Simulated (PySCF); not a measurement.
Ligand exchange on a metal centre used in film growth or etching (Zr OH-H). All species are isolated molecules in the gas phase. One relaxed conformer stands for each flexible species; it need not be the lowest.

All values below come from TPSSh-D3(BJ)/def2-TZVP // PBE-D3(BJ)/def2-SVP (PySCF). All candidates: neutral, multiplicity 1. 

| Item | Value |
|---|---|
| HOMO | -6.93 eV |
| HOMO–LUMO gap | 6.38 eV |
| LUMO | -0.55 eV |

Question: Say which member has these values.
(A) [Zr(OH)2(H)2]
(B) [Zr(H)4]
(C) [Zr(OH)4]
(D) [Zr(OH)3(H)]

Answer: D, [Zr(OH)3(H)]. The others give [Zr(OH)4]: -7.51 eV, 7.31 eV, -0.20 eV; [Zr(OH)2(H)2]: -7.04 eV, 5.31 eV, -1.74 eV; [Zr(H)4]: -7.96 eV, 5.06 eV, -2.90 eV
